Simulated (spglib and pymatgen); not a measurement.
A powder of EuIn$_{2}$Ni$_{9}$ is tetragonal.

Simulated powder pattern, Co Kα, λ = 1.79026 Å (kinematic, ideal powder, no thermal factors, no anomalous dispersion; the 18 strongest lines at most, above 1 %, up to 2θ = 90°):

| 2θ (°) | I/Imax (%) |
|---|---|
| 32.85 | 9.4 |
| 35.22 | 12 |
| 39.79 | 27 |
| 41.63 | 23 |
| 43.03 | 18 |
| 45.48 | 100 |
| 50.33 | 28 |
| 50.83 | 38 |
| 52.03 | 71 |
| 52.68 | 31 |
| 54.33 | 10 |
| 57.39 | 8.5 |
| 57.54 | 15 |
| 70.70 | 9.6 |
| 80.61 | 19 |
| 82.60 | 17 |
| 84.62 | 8.7 |
| 86.60 | 10 |

**Question.** What lattice and cell parameters give these lines?

**Answer.** Centring P, a = b = 8.318 Å, c = 4.882 Å, α = β = γ = 90.00°. Lines: 32.85° (201), 35.22° (211), 39.79° (310), 41.63° (221), 43.03° (002), 45.48° (311), 50.33° (202), 50.83° (321), 52.03° (212), 52.68° (410), 54.33° (330), 57.39° (411), 57.54° (420), 70.70° (511), 80.61° (313), 82.60° (512), 84.62° (323), 86.60° (522). The structure behind the pattern has space group P4/mbm (No. 127); the lines alone need not fix it.

Structure: Materials Project mp-1191370, relaxed with DFT. Analysis: spglib and pymatgen, 0.01 Å.
